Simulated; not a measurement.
Short convergence ladders for TiAl (P4mm, 2 atoms in the cell)

```yaml
crystal:
  lattice:
    - [2.84415, 0.00000, 0.00000]
    - [0.00000, 2.84415, 0.00000]
    - [0.00000, 0.00000, 4.09035]
  atoms:
    - { symbol: Ti, position: [0.00000, 0.00000, 0.01222] }
    - { symbol: Al, position: [0.50000, 0.50000, 0.50000] }
```

Base method: PBE, PAW files (plane waves).

Base settings: basis.ecutwfc = 30.9 Ry; kpoints.mp_grid.grid = 12 12 8; hamiltonian.xc = pbe; hamiltonian.pseudopotentials = {kind: paw} (the program's default PAW files); scf.occupations.method = gaussian; scf.occupations.width = 0.0073 Ry.

**The width of Gaussian smearing**

In this ladder: kpoints.mp_grid.grid = 20 20 13.

Narrow widths need finer meshes than wide ones, so the last steps can hold mesh noise.

| scf.occupations.width | free energy less the last step's (meV/atom) | energy extrapolated to zero width less the last step's (meV/atom) |
|---|---|---|
| 0.0735 Ry | -216.92 | -4.14 |
| 0.0367 Ry | -55.75 | -1.20 |
| 0.022 Ry | -19.81 | 0.12 |
| 0.0147 Ry | -8.43 | 0.11 |
| 0.0073 Ry | -1.64 | -0.06 |
| 0.0037 Ry | 0.00 | 0.00 |

Widest scf.occupations.width that holds the free energy within 5 meV/atom of the last step, with all finer ones: 0.0073 Ry; the step before is off by 8.4 meV/atom.

Widest scf.occupations.width that holds the energy extrapolated to zero width within 0.5 meV/atom of the last step, with all finer ones: 0.022 Ry; the step before is off by 1.2 meV/atom.

The extrapolation to zero width removes most of the smearing's effect on the energy.

**The width of cold smearing**

In this ladder: kpoints.mp_grid.grid = 20 20 13; scf.occupations.method = cold.

Narrow widths need finer meshes than wide ones, so the last steps can hold mesh noise.

| scf.occupations.width | free energy less the last step's (meV/atom) |
|---|---|
| 0.0735 Ry | -7.00 |
| 0.0367 Ry | 2.33 |
| 0.022 Ry | 2.38 |
| 0.0147 Ry | 1.23 |
| 0.0073 Ry | 0.15 |
| 0.0037 Ry | 0.00 |

Widest scf.occupations.width that holds the free energy within 0.5 meV/atom of the last step, with all finer ones: 0.0073 Ry; the step before is off by 1.2 meV/atom.

Two neighbours can agree and both be off: 0.0367 Ry and 0.022 Ry differ by 0.06 meV/atom in the free energy, yet lie about 2.4 meV/atom from the last step.

On the base run: the starting cell has typed, rounded lattice constants, without a prior relaxation at this level. Its lattice was rescaled by up to half a per cent. One atom was moved a little off its site on purpose. Spin polarisation is off.

Keys are those of the program.
